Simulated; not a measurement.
**ZnSe: a form to analyse**

Given:

```yaml
crystal:
  lattice:
    - [3.35187, 0.00000, 0.00000]
    - [0.00000, 3.35187, 0.00000]
    - [0.00000, 0.00000, 3.35187]
  atoms:
    - { symbol: Zn, position: [0.00000, 0.00000, 0.00000] }
    - { symbol: Se, position: [0.50000, 0.50000, 0.50000] }
```

### Question
Find the space group, the conventional cell and the occupied Wyckoff positions.

### Answer
Cubic, point group m-3m, Pearson symbol cP2, CsCl type structure; the primitive cell holds 2 atoms. Sites, in one of the equivalent choices of origin:

Space group Pm-3m (No. 221); a = b = c = 3.3519 Å, α = β = γ = 90.00°

| atom | site | symmetry | x | y | z |
|---|---|---|---|---|---|
| Zn | 1a | m-3m | 0.0000 | 0.0000 | 0.0000 |
| Se | 1b | m-3m | 0.5000 | 0.5000 | 0.5000 |

The structure was relaxed: PBE, not spin-polarised, no dispersion term. This is a model phase: the elements were set into a structure type, and it need not exist. (spglib and pymatgen; tolerance 0.01 Å.)
